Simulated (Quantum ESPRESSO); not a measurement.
Field gradients of BaO from a PBE PAW density (pw.x of a modified build of Quantum ESPRESSO, JTH datasets) with the all-electron reconstruction of Petrilli and co-workers. The input of pw.x:

```
&CONTROL
  calculation = 'scf'
  prefix = 'x'
  pseudo_dir = './pseudo'
  outdir = './out'
  tprnfor = .true.
/
&SYSTEM
  ibrav = 0
  nat = 4
  ntyp = 2
  ecutwfc = 45
  ecutrho = 180
  occupations = 'fixed'
  nbnd = 20
/
&ELECTRONS
  conv_thr = 1e-11
/
ATOMIC_SPECIES
Ba 137.327 Ba.GGA_PBE-JTH.UPF
O 15.999 O.GGA_PBE-JTH.UPF
CELL_PARAMETERS angstrom
    4.361159848459     0.000000000000     0.000000000000
   -2.180579924230     3.776875218730     0.000000000000
    0.000000000000     0.000000000000     6.605580000000
ATOMIC_POSITIONS crystal
Ba     0.666667000000     0.333333000000     0.496025486422
Ba     0.333333666667     0.666666333333     0.996025486422
O      0.666667000000     0.333333000000     0.885030000000
O      0.333333666667     0.666666333333     0.385030000000
K_POINTS automatic
6 6 4 0 0 0
```
The cell was made here from a computed Materials Project entry: Ba1 and its equivalents moved by 0.04 Å along (0.00, 0.00, 1.00), space group kept. The parent is BaO in P6₃mc; whether this form has been observed was not checked. Stability against distortions was not tested.

Vzz is the sum of three terms, each taken along its main axis: the smooth valence density, the ions (nucleus and frozen core) with the augmentation charges of all other spheres, and the all-electron minus smooth density in the atom's own sphere. The split hangs on the datasets.  Cores are frozen. Ba had no test against all-electron runs. Spin–orbit coupling is left out, a limit on Ba.

```csv
site,smooth valence density,ions and other spheres,own sphere,Vzz (a.u.)
"Ba (atoms 1, 2)",-0.010,0.014,…,…
```

Task: What belongs in the gaps?

Result: 
- Ba (atoms 1, 2), own sphere: 0.212
- Ba (atoms 1, 2), Vzz (a.u.): 0.216
